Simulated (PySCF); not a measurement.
Gas-phase reaction: 2 SnH₃Cl + 2 Br₂ = 2 SnBr₂ + Cl₂ + 6 H

Method: PySCF energies plus ideal-gas RRHO corrections (1 bar). † marks an energy on the PBE0/def2-TZVP geometry and frequencies; other levels use their own. MP2 and CCSD(T) freeze the core. Open shells (unrestricted): H (multiplicity 2); the rest are closed-shell singlets. Sn: scalar-relativistic def2 core potential, no spin-orbit coupling. Br: all electrons, no relativistic terms. SnH₃Cl: computed as isolated molecules; such fragments, hydroxides, amides, oligomers or adducts are transient or little studied in the gas. MP2 isn't extrapolated to the basis-set limit. CCSD(T) isn't extrapolated to the basis-set limit.

MP2/def2-SVP† gives ΔH°(298 K) = 900 kJ.

Question: What do CCSD(T)/def2-TZVPP†, LDA/def2-TZVP†, PBE/def2-SVP give?

Answer: CCSD(T)/def2-TZVPP†: 1035 kJ; LDA/def2-TZVP†: 1113 kJ; PBE/def2-SVP: 940 kJ. For scale, ΔH°(298 K) is 900 kJ at this level, 1026 kJ at ωB97M-V/def2-TZVP†, and runs from 728 to 1113 kJ over the 18 levels computed.
